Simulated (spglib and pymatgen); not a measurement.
Space group P2₁2₁2₁ (No. 19); a = 4.875 Å, b = 5.626 Å, c = 13.728 Å, α = 90.00°, β = 90.00°, γ = 90.00°

```
atom  site  symmetry       x       y       z
----  ----  --------  ------  ------  ------
Ba      4a         1  0.2755  0.1589  0.6580
Al      4a         1  0.8181  0.3506  0.0838
F       4a         1  0.0233  0.1567  0.0008
F       4a         1  0.1060  0.3503  0.1673
F       4a         1  0.0535  0.1002  0.4806
F       4a         1  0.3508  0.0484  0.3330
F       4a         1  0.6995  0.0949  0.1482
```

**Question.** Which reflections appear in the electron diffraction pattern down [210]?

**Answer.** one of each Friedel pair, out to 0.60 1/Å (kinematic intensities, thin crystal, no double diffraction; above 0.5 % of the strongest):

```json
[
 {"hkl": "002", "g (1/Å)": "0.146", "d (Å)": "6.864", "I (%)": "4.2"},
 {"hkl": "004", "g (1/Å)": "0.291", "d (Å)": "3.432", "I (%)": "59"},
 {"hkl": "1 -2 0", "g (1/Å)": "0.410", "d (Å)": "2.437", "I (%)": "1.7"},
 {"hkl": "1 -2 1", "g (1/Å)": "0.417", "d (Å)": "2.399", "I (%)": "13"},
 {"hkl": "1 -2 -1", "g (1/Å)": "0.417", "d (Å)": "2.399", "I (%)": "13"},
 {"hkl": "1 -2 2", "g (1/Å)": "0.436", "d (Å)": "2.296", "I (%)": "22"},
 {"hkl": "1 -2 -2", "g (1/Å)": "0.436", "d (Å)": "2.296", "I (%)": "22"},
 {"hkl": "006", "g (1/Å)": "0.437", "d (Å)": "2.288", "I (%)": "100"},
 {"hkl": "1 -2 3", "g (1/Å)": "0.465", "d (Å)": "2.151", "I (%)": "58"},
 {"hkl": "1 -2 -3", "g (1/Å)": "0.465", "d (Å)": "2.151", "I (%)": "58"},
 {"hkl": "1 -2 4", "g (1/Å)": "0.503", "d (Å)": "1.987", "I (%)": "26"},
 {"hkl": "1 -2 -4", "g (1/Å)": "0.503", "d (Å)": "1.987", "I (%)": "26"},
 {"hkl": "1 -2 5", "g (1/Å)": "0.549", "d (Å)": "1.822", "I (%)": "11"},
 {"hkl": "1 -2 -5", "g (1/Å)": "0.549", "d (Å)": "1.822", "I (%)": "11"},
 {"hkl": "1 -2 6", "g (1/Å)": "0.600", "d (Å)": "1.668", "I (%)": "0.6"},
 {"hkl": "1 -2 -6", "g (1/Å)": "0.600", "d (Å)": "1.668", "I (%)": "0.6"}
]
```

Structure: Materials Project mp-4376, relaxed with DFT. Worked out with spglib and pymatgen to 0.01 Å.
